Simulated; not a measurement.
# Bethe-Salpeter calculation for Cs2AgSbBr6 (Fm-3m)

How strongly are electron and hole bound in Cs2AgSbBr6 (Fm-3m), and what does that do to ε₂?

Program: an electronic-structure code. Level of theory: G0W0 and the Bethe-Salpeter equation on r2SCAN, plane waves, PAW. Results are calculated unless marked as measured.

In doubt: one-shot GW on d or f shells is unsure, so the values of those runs are not to be relied on.

## 1. Starting point

The structure is cubic, space group Fm-3m (No. 225). The conventional cell has a = 11.379 Å, b = 11.379 Å, c = 11.379 Å, α = 90.00°, β = 90.00°, γ = 90.00°. Nearest to Cs lie 12 Br at 4.02 Å. Ag has 6 Br at 2.86 Å nearest. Nearest to Sb lie 6 Br at 2.83 Å. Nearest to Br lie 1 Sb at 2.83 Å and 1 Ag at 2.86 Å and 4 Cs at 4.02 Å. Farther neighbours and most contacts between anions are not listed.

The cell and positions are those that the Materials Project relaxed with its own functionals (PBE, PBE+U or r2SCAN), kept fixed. Spin-orbit coupling is left out unless a step names it.

## 2. G0W0 for the gap opening

Now the one-shot GW correction: screening in the RPA, then the self-energy of the levels asked for. This step takes hard PAW files.

This step: G0W0 on r2SCAN, plane waves, PAW.

Input file input.yaml:

```yaml
crystal:
  lattice:
    - [0.0, 5.689253, 5.689253]
    - [5.689253, 0.0, 5.689253]
    - [5.689253, 5.689253, 0.0]
  atoms:
    - { symbol: Cs, position: [0.75, 0.75, 0.75] }
    - { symbol: Cs, position: [0.25, 0.25, 0.25] }
    - { symbol: Ag, position: [0.5, 0.5, 0.5] }
    - { symbol: Sb, position: [0.0, 0.0, 0.0] }
    - { symbol: Br, position: [0.751554, 0.248446, 0.248446] }
    - { symbol: Br, position: [0.248446, 0.248446, 0.751554] }
    - { symbol: Br, position: [0.248446, 0.751554, 0.751554] }
    - { symbol: Br, position: [0.248446, 0.751554, 0.248446] }
    - { symbol: Br, position: [0.751554, 0.248446, 0.751554] }
    - { symbol: Br, position: [0.751554, 0.751554, 0.248446] }
kpoints:
  mp_grid: { grid: [4, 4, 4] }
hamiltonian:
  xc: r2scan
  pseudopotentials: { kind: paw, source: dft }
scf:
  occupations: { method: fixed }
gw:
  n_empty_bands: 5242
  ecut_chi: 340.0
  qp_bands: [v3, c3]
  qp_kpoints: band_edges
  screening: { model: contour_deformation }
```

Run with:

```bash
dft run input.yaml --threads 16 --pin off --max-ram 82944MiB --backend cuda --events-out ev --progress --plain --runs-dir out --devices 1 --max-vram 78GiB
```

Numbers of over 12 decimals in the logs are rounded to 6 here.

What it wrote:

```text
GPUs: using 1 of 1 available (devices: 1).
Engine: dft, aarch64-unknown-linux-gnu
Pseudopotentials: kind: paw
Pseudopotential: Cs, paw, valence charge 9, recommended cutoff 520 eV (normal), Cs.paw
Pseudopotential: Ag, paw, valence charge 19, recommended cutoff 680 eV (meta_gga), Ag.paw
Pseudopotential: Sb, paw, valence charge 21, recommended cutoff 460 eV (normal), Sb.paw
Pseudopotential: Br, paw, valence charge 17, recommended cutoff 680 eV (normal), Br.paw
Functional definition: r2SCAN
  parameter k0 = 0.174
  parameter k1 = 0.065
  parameter a1 = 4.9479
  exchange = r2scan_x(k0 = k0, k1 = k1, a1 = a1)
  correlation = r2scan_c
[...]
Crystal: 10 atoms, lattice volume = 368.295 Å³
Basis set: ecut = 680 eV, 14841 PW (Γ), exchange–correlation on 288×288×288 points (64 copies of the dense FFT grid, shifted against one another)
Bands: 96, of which v1, the nominal top of the filled ones, is band 80 counted from 1 (79 counted from 0)
Symmetry: 48 space group operations
Space group: Fm-3m (ITA 225), of the structure as read, at distance tolerance 7.2e-5 Å
k-points: 8 of 64
Non-local potential: Cs, projectors of the file, l = 0: 3, l = 1: 2, l = 2: 2, l = 3: 3
Non-local potential: Ag, projectors of the file, l = 0: 3, l = 1: 2, l = 2: 2, l = 3: 2
Non-local potential: Sb, projectors of the file, l = 0: 2, l = 1: 4, l = 2: 3, l = 3: 2
Non-local potential: Br, projectors of the file, l = 0: 2, l = 1: 2, l = 2: 3, l = 3: 1
PAW form: soft (Blöchl's): semilocal exchange-correlation on the pseudo side does not see the compensation charge
PAW frozen core: Cs, regenerated for the run's functional (the file was generated under x = pbe(κ = 0.804, μ = 0.219515), c = pbe(β = 0.066725))
[...]
SCF 1 converged in 10 iterations: F = -65204.930687 eV  dr2 = 1.81e-8
[...]
SCF converged after 10 iterations
[...]
--- G₀W₀: contour deformation, 8 samples at zero and on the imaginary axis and 2 off it, 64 q-points, 5242 empty bands' worth ---
  eigenvalues of the whole cell's RPA ε∞ on this k-mesh (on a slab, of 1 + 4πα/V) = 4.4067, 4.4067, 4.4067; static W/v taken at q = 0 is 0.226926
  bands read: the sum over 5322 bands ends inside a degenerate multiplet in 1 slot, whose members it reads at an even weight; the widest, k=0: bands 5321 to 5323 (counted from 1) at 2/3 each
  gw.qp_kpoints: band_edges: 8 of 8 stored k-points solved, in 1 pass; an edge of the gap read off the rows below is read off those points alone
    ik  band        ε_KS         Σx   Σc(E_QP)       V_xc       Z   E_QP_lin       E_QP  E_QP is
     0    78      3.6432   -19.7844     2.2254   -16.4093  0.7485     2.4499     2.4935  root
     0    79      4.0140   -26.4567     2.6912   -22.9639  0.7380     3.1935     3.2125  root
     0    80      4.0140   -26.4567     2.6912   -22.9639  0.7380     3.1935     3.2125  root
     0    81      7.3288    -9.6162    -3.5868   -13.3358  0.7757     7.4619     7.4616  root
     0    82      7.3288    -9.6162    -3.5868   -13.3358  0.7757     7.4619     7.4616  root
     0    83      7.3288    -9.6162    -3.5868   -13.3358  0.7757     7.4619     7.4616  root
     1    78      3.5505   -19.6734     2.2586   -16.2640  0.7470     2.3545     2.3996  root
     1    79      3.7080   -23.9589     2.6092   -20.4259  0.7370     2.7557     2.7841  root
[...]
7    80      4.9776   -22.6346     1.3076   -20.5308  0.7610     4.1682     4.1815  root
     7    81      7.5451   -11.1813    -3.6245   -14.9401  0.7674     7.6797     7.6793  root
     7    82      7.8825   -10.5537    -3.7642   -14.4759  0.7591     8.0413     8.0406  root
     7    83      7.8825   -10.5537    -3.7642   -14.4759  0.7591     8.0413     8.0406  root
```

It took 15 min on 1 × NVIDIA GB200 (shared by 2 runs) with 16 threads of Arm Neoverse V2, shared host; peak memory 30 GiB; 21 min of CPU time.

Numbers from this step:

```yaml
bands_summed: 5322
rpa_eps_infinity_on_this_mesh_eigenvalues: 4.407, 4.407, 4.407
plane_waves_in_the_screening_matrix: 5209
q_points_in_the_mesh: 64
g0w0_gap_on_the_mesh: 2.083 eV
k_of_the_valence_top: 0, -0.5, -0.5
k_of_the_conduction_bottom: 0, 0, -0.5
starting_gap_on_the_mesh: 1.205 eV
z_at_the_valence_top: 0.7619
z_at_the_conduction_bottom: 0.7868
least_direct_g0w0_gap_on_the_computed_points: 3.256 eV
```

The gap on the mesh goes from 1.20 eV to 2.08 eV, a correction of +0.88 eV. Between the two edge states, bare exchange in place of the xc potential would open the gap by 5.61 eV, and correlation takes back 4.74 eV.

The least gap on the mesh changes by +0.878 eV and the levels at the start's least direct gap part by 0.927 eV; the latter is taken as a rigid shift (scissors) of the empty bands in the next step. The G0W0 run used hard PAW files, the next step default PAW.

## 3. Excitons and spectrum

Optical absorption needs the electron-hole interaction, solved here in a basis of vertical transitions on the mesh. The screening is rebuilt for this mesh, statically, with 598 empty bands and 150 eV, which need not match the G0W0 run that gave the shift.

This step: Bethe-Salpeter equation with static RPA screening on r2SCAN, plane waves, PAW.

Changes to input.yaml since step 2:

```diff
@@ -20,3 +20,2 @@
   xc: r2scan
-  pseudopotentials: { kind: paw, source: dft }
 scf:
@@ -24,6 +23,14 @@
 gw:
-  n_empty_bands: 5242
-  ecut_chi: 340.0
-  qp_bands: [v3, c3]
-  qp_kpoints: band_edges
-  screening: { model: contour_deformation }
+  n_empty_bands: 598
+  ecut_chi: 150
+  qp_bands: [v1, c1]
+  qp_kpoints: []
+  bse:
+    transition_bands: [v17, c4]
+    qp_source: scissors
+    spin: both
+    broadening: 0.15
+    e_max: 7
+    de: 0.05
+    n_excitons: 12
+    scissors: 0.927
```

What it wrote:

```text
GPUs: using 1 of 1 available (devices: 1).
[...]
device memory: the entry about to start is reckoned to put 8.1 GiB on a device that reports 182.5 GiB free (of which the cap on the GPU budget leaves the run 78.0 GiB)
GPU FFT provider: cuFFT
GPU libraries: cuBLAS 13.8.1, cuFFT 12.4.0, cuSOLVER 12.3.2
GPU matrix products: emulated (plane waves: as basis.precision tells), large ones in fixed point in workspaces of 1.00 GiB
Crystal: 10 atoms, lattice volume = 368.295 Å³
Basis set: ecut = 500 eV, 9377 PW (Γ), exchange–correlation on 240×240×240 points (64 copies of the dense FFT grid, shifted against one another)
Bands: 57, of which v1, the nominal top of the filled ones, is band 47 counted from 1 (46 counted from 0)
[... 1 set-up line left out ...]
[...]
k-points: 8 of 64
[...]
GPU buffer pool allocated for 216000 grid points (all kernels)
GPU transforms: local potential and band sums: pruned to the plane-wave sphere, on 60×60×60
[...]
SCF iter   1: F=—  HF=-42244.475456 eV  |F-HF|=—  |Δ(HF+E_count)|=         —  Δρ=3.64e-3  dr2=6.97e-2  dr2_τ=1.99e-2  ethr=1.77e-3  ⟨swp⟩=5.6  Hψ=1583  notcnv=0  defer=57
[...]
SCF iter   7: F=-42244.506394 eV  HF=-42244.506394 eV  |F-HF|=1.69e-8  |Δ(HF+E_count)|=   2.73e-7  Δρ=2.74e-6  dr2=4.52e-8  dr2_τ=3.10e-9  ethr=1.06e-10  ⟨swp⟩=20.0  Hψ=2869  notcnv=0
SCF 1 converged in 7 iterations: F = -42244.506394 eV  dr2 = 4.52e-8
[...]
NSCF: frozen V_eff on 8 k-points
the band table was solved once the SCF had ended and its energy, with any forces and stress, was formed, with the checks that follow a solve (1984 applications of the Hamiltonian). They found nothing against the state; the energy, forces and stress were not computed again (output.eigenvalues in the input reference)
[...]
G₀W₀ screening: q 1/8
[... further progress lines ...]
BSE kernel: spin channel 1/2
BSE solve: spin channel 1/2
BSE kernel: spin channel 2/2
BSE solve: spin channel 2/2
[...]
SCF converged after 7 iterations
Free energy (F): -42244.506394 eV
[...]
Internal energy: -42244.506394 eV  (E = F + TS)
E sigma→0 (E₀):  -42244.506394 eV
Fermi energy:    3.707638 eV
[...]
--- Band table (eV; the first three rows and the last of 8) ---
  k-point 0: bands = [... 43 lower, 2.2660, 2.2660, 2.6359, 2.6359, 5.9544, 5.9544, 5.9544, 7.7326, ... 6 higher]
  k-point 1: bands = [... 43 lower, 2.1337, 2.1732, 2.3303, 2.3303, 5.4475, 6.5415, 6.5415, 8.2665, ... 6 higher]
  k-point 2: bands = [... 43 lower, 1.9886, 2.1825, 2.1825, 2.5587, 4.9148, 7.1295, 7.1295, 9.0407, ... 6 higher]
  k-point 7: bands = [... 43 lower, 2.0345, 2.0345, 2.1439, 3.5995, 6.1691, 6.5086, 6.5086, 8.9138, ... 6 higher]
--- G₀W₀: static screening alone, 64 q-points, 598 empty bands' worth ---
[...]
no quasiparticle row is asked (gw.qp_kpoints: []): no self-energy is formed
--- BSE, the full Hamiltonian: transition bands 31..51 (1-based), QP source scissors Δ = 0.9270 eV, η = 0.1500 eV ---
  direct gap over the transition bands E_g = 3.2581 eV
  independent-particle ε₂ (isotropic): the first peak in photon energy that reaches 0.5 of the largest value on the photon grid stands at 3.2500 eV
  singlet: D = 4380 transitions (at most N_k N_v N_c = 64·18·4), matrices of 6.41 MB by symmetry, their asymmetry as assembled 3.73e-13
    solver: dense (4380 poles)
    ε₂ (isotropic): the first peak in photon energy that reaches 0.5 of the largest value on the photon grid stands at 2.8500 eV
    lowest excitons Ω (binding E_g − Ω): Ω1 = 2.8603 eV (0.3978 eV) Ω2 = 2.8603 eV (0.3978 eV) Ω3 = 2.8651 eV (0.3930 eV)
  triplet (exchange-off; dark — its exciton energies are the physical product): D = 4380 transitions (at most N_k N_v N_c = 64·18·4), matrices of 6.41 MB by symmetry, their asymmetry as assembled 3.74e-13
    solver: dense (4380 poles)
[...]
```

Wall time 17 s (1 × NVIDIA GB200 (shared by 2 runs) with 16 threads); peak memory 7.1 GiB.

bse_excitons_triplet.tsv:

```text
# bse excitons: channel = triplet (dark — its exciton energies are the physical product), n_excitons = 12 (ranked ascending in energy_ev)
# transition_bands = [31, 51] (1-based inclusive; [v17, c4]), kernel dimension D = 4380 (at most N_k N_v N_c = 64 x 18 x 4), memory of the matrices that symmetry leaves = 6407776 bytes
# qp_source = scissors, shift_ev = 0.927000
# broadening_ev = 0.150000
# hamiltonian = full (excitation and de-excitation coupled)
# exchange_cutoff = none
# solver = dense
# direct_gap_ev = 3.258109
# matrix_asymmetry = 3.744654e-13
# rank	energy_ev	weight_ang2	binding_ev
1	2.589377	4.211914e1	0.668731
2	2.589377	4.211914e1	0.668731
3	2.589377	4.211914e1	0.668731
4	2.806992	0.000000e0	0.451117
5	2.806992	0.000000e0	0.451117
6	2.950551	0.000000e0	0.307557
7	2.967843	0.000000e0	0.290266
8	2.967843	0.000000e0	0.290266
9	2.967843	0.000000e0	0.290266
10	2.971328	0.000000e0	0.286781
11	2.971328	0.000000e0	0.286781
12	2.971328	0.000000e0	0.286781
```

Numbers from this step:

| Quantity | Value |
| --- | --- |
| RPA ε∞ on this mesh (eigenvalues) | 4.404, 4.404, 4.404 |
| lowest singlet exciton | 2.860 eV |
| binding of the lowest state below the direct gap | 0.3978 eV |
| first strong exciton (over a fiftieth of the strongest listed) | 2.865 eV |
| direct gap of the transition levels | 3.258 eV |
| transitions in the window | 4380 |
| lowest triplet exciton | 2.589 eV |
| triplet binding | 0.6687 eV |

The binding is 1.2 times the screened Coulomb term of one mesh cell (0.32 eV), so it is not shown settled.

The lowest singlet stands at 2.860 eV, 0.398 eV under the least direct gap on its mesh.

Singlet. Lines of the exciton spectrum (strongest = 100):

```
position (eV)  lines merged             label  weight, relative
        2.860             2  binding 0.398 eV               0.0
        2.865             3  binding 0.393 eV               100
        2.951             1  binding 0.307 eV               0.0
        2.970             3  binding 0.288 eV               0.0
        2.974             3  binding 0.284 eV               0.0
```

Labels count from the least direct gap. A state built on deeper or higher bands can be bound though it lies near or above that gap.

The ε₂ has structure finer than the step of the table below, so its rows give means over 0.2 eV, whole bins alone (the curve runs from 0 to 7 eV). Peaks (eV: height): BSE xx=yy=zz 2.85: 5.71, 3.55: 7.27; no interaction, no local fields xx=yy=zz 3.25: 4.98, 4.50: 6.77.

Lorentzian half-width 0.15 eV; transition window only. Limits: finite bands, cutoff and mesh; d shell near the gap, gap tends to lie low; no spin-orbit coupling; exciton not shown settled in the k mesh. Table of ε₂ by photon energy; means over each step:

```csv
photon energy (eV),BSE xx=yy=zz,"no interaction, no local fields xx=yy=zz"
0.2,0.00976,0.00710
0.4,0.0199,0.0144
0.6,0.0311,0.0223
0.8,0.0437,0.0309
1.0,0.0587,0.0406
1.2,0.0773,0.0521
1.4,0.102,0.0659
1.6,0.135,0.0833
1.8,0.183,0.106
2.0,0.261,0.137
2.2,0.401,0.182
2.4,0.709,0.254
2.6,1.66,0.382
2.8,4.60,0.660
3.0,4.05,1.51
3.2,2.64,4.05
3.4,4.66,3.60
3.6,7.10,3.02
3.8,5.85,4.41
4.0,4.05,5.18
4.2,3.29,5.48
4.4,2.19,6.18
4.6,1.96,5.90
4.8,2.22,3.37
5.0,2.10,2.60
5.2,1.71,3.08
5.4,1.58,3.10
5.6,1.41,2.52
5.8,1.06,2.16
6.0,0.738,1.75
6.2,0.583,1.27
6.4,0.629,0.784
6.6,0.581,0.594
6.8,0.677,0.575
```

## 4. Summary of results

```json
{"direct gap of the transition levels": "3.258 eV", "lowest singlet exciton": "2.860 eV (not shown settled in the k mesh)", "binding of the lowest state below the direct gap": "0.398 eV (not shown settled in the k mesh)", "first strong exciton (over a fiftieth of the strongest listed)": "2.865 eV (not shown settled in the k mesh)", "lowest triplet exciton": "2.589 eV (not shown settled in the k mesh)", "BSE settings": "4×4×4 mesh, bands v17 to c4, scissors 0.927 eV, screening to 150 eV, broadening 0.15 eV", "known limits": "not at the basis limit; d shell near the gap, gap tends to lie low; no spin-orbit coupling"}
```

In words: The lowest singlet lies at 2.860 eV, 0.398 eV below the direct gap of 3.258 eV; it is dark (under 2 % of the strongest listed), and the first strong state is at 2.865 eV. The lowest triplet lies 271 meV below the lowest singlet, which need not be its partner. Averaged over the axes and within the window, the tallest peak of ε₂ lies at 4.5 eV without the electron-hole interaction and at 3.5 eV with it (not always the same feature), and its height goes from 6.8 to 7.3; the share of the area under ε₂ that lies below the direct gap goes from 11 % (broadening alone) to 25 %. One cell of this mesh carries a screened Coulomb term of about 0.32 eV (Madelung constant of a cube times e² over ε∞ and the supercell's size), and the binding is 1.2 times that, so this mesh alone does not show it settled. A rigid shift treats all transitions alike. In the G0W0 table the openings from the upper filled bands to the empty bands at the same k run from +0.91 to +1.32 eV (median +1.05), where the shift is +0.93 eV, so peaks stand off by such differences. Screening is static and electronic alone, with no phonons, and the spectrum holds only transitions inside the band window. A d shell, filled or nearly so, lies near the gap. One-shot GW converges very slowly in bands there, not always from below, and on a semilocal start the gap tends to come out low; starts rich in exact exchange can overshoot instead. The many-body steps are scalar-relativistic: spin-orbit coupling is not in them.

[Paths, hosts, dates, memory and timing lines, banners, echoed tables and standing remarks are left out of the program output.]

[Logs are printed without paths, hosts, clocks, repeated set-up lines and the standing remarks that a program may print on its own settings, such as how far it seeks lower states.]

[Runs of the session that timed out or met a known fault of the program may be left out.]

[Cells called generated may have been cut or substituted from an entry of the Crystallography Open Database or the Materials Project.]

[Hosts, paths, dates, database ids (printed as entryN), source tags and the programs' standing remarks are cut or masked in the printed files.]
